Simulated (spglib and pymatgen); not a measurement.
Space group R-3, hexagonal axes (No. 148); a = 15.395 Å, b = 15.395 Å, c = 10.757 Å, α = 90.00°, β = 90.00°, γ = 120.00°

| atom | site | symmetry | x | y | z |
|---|---|---|---|---|---|
| Er | 3b | -3. | 0.0000 | 0.0000 | 0.5000 |
| Er | 18f | 1 | 0.1531 | 0.0417 | 0.1331 |
| Co | 3a | -3. | 0.0000 | 0.0000 | 0.0000 |
| I | 18f | 1 | 0.1279 | 0.1777 | 0.3379 |
| I | 18f | 1 | 0.3152 | 0.2353 | 0.0090 |

### Question
Can this crystal be polar, piezoelectric or chiral, and how many independent tensor components has it?

### Answer
* **Point group**: -3
* **Centre of inversion**: yes
* **Chiral (Sohncke) group**: no
* **Spontaneous polarisation**: forbidden
* **Dielectric tensor**: 2 independent; non-zero ε11, ε22, ε33
* **Piezoelectric tensor**: all zero
* **Elastic tensor**: 7 independent; non-zero C11, C12, C13, C14, C15, C22, C23, C24, C25, C33, C44, C46, C55, C56, C66

(Cartesian frame: a along x, b in the xy plane; Voigt indices.)

The structure is the DFT-relaxed one (GGA, GGA+U or r2SCAN) of Materials Project entry mp-1105583. By spglib and pymatgen, symprec 0.01 Å.
